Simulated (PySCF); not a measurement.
Gas-phase reaction: 3 BH₂F + 2 NF₃ ⇌ 2 BF₃.NH₃ + BF₃

Computed with PySCF and rigid-rotor harmonic-oscillator thermochemistry at 1 bar. † marks an energy on the PBE0/def2-TZVP geometry and frequencies; other levels use their own. CCSD(T) freezes the core. 6-31G* has spherical d functions here. All species are closed-shell singlets. Adducts (BF₃.NH₃) have no counterpoise correction, and HF, PBE, BLYP, B3LYP and PBE0 lack dispersion. BH₂F, BF₃.NH₃: computed as isolated molecules; such fragments, hydroxides, amides, oligomers or adducts are transient or little studied in the gas. CCSD(T) isn't extrapolated to the basis-set limit.

HF/6-31G* gives ΔH°(298 K) = -2495 kJ.

Question: What do CCSD(T)/def2-SVP†, LDA/def2-TZVP†, ωB97M-V/def2-TZVP† give?

Answer: CCSD(T)/def2-SVP†: -2503 kJ; LDA/def2-TZVP†: -2424 kJ; ωB97M-V/def2-TZVP†: -2410 kJ. For scale, ΔH°(298 K) is -2495 kJ at this level, -2410 kJ at ωB97M-V/def2-TZVP†, and runs from -2604 to -1710 kJ over the 20 levels computed († marks an energy on the PBE0/def2-TZVP geometry).
